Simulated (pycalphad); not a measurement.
Computed with pycalphad from the COST 507 light-alloy database (1999), at 1 atm. No gas phase is included, though pure Mg would boil below 1377 °C. The database dates from 1999; later assessments differ in places, in temperatures and in the compounds included. Not assessed as a whole: an extrapolation from subsystems, which can miss ternary compounds. Kinetics are ignored, which matters at the lower temperatures.

Al-1.216Mg-0.8914Fe-6.897Cu (wt.%): equilibrium cooling sequence

```json
[
 {"T (°C)": "641.4", "phases above": "liquid", "phases below": "AL13FE4 + liquid"},
 {"T (°C)": "631.4", "phases above": "AL13FE4 + liquid", "phases below": "AL13FE4 + fcc + liquid"},
 {"T (°C)": "528.3", "phases above": "AL13FE4 + fcc + liquid", "phases below": "AL13FE4 + ALCU_THETA + fcc + liquid"},
 {"T (°C)": "525.9", "phases above": "AL13FE4 + ALCU_THETA + fcc + liquid", "phases below": "AL13FE4 + ALCU_THETA + fcc"},
 {"T (°C)": "404.5", "phases above": "AL13FE4 + ALCU_THETA + fcc", "phases below": "AL13FE4 + ALCU_THETA + fcc + SPHASE"}
]
```

Changes were sought between steps of 50 K, so a narrower field can be missed.

Database names, with the compositions (at.%) that they take in these runs: AL13FE4: Al 76 Fe 24; ALCU_THETA: Al 67 Cu 32; SPHASE: Al 50 Mg 25 Cu 25.
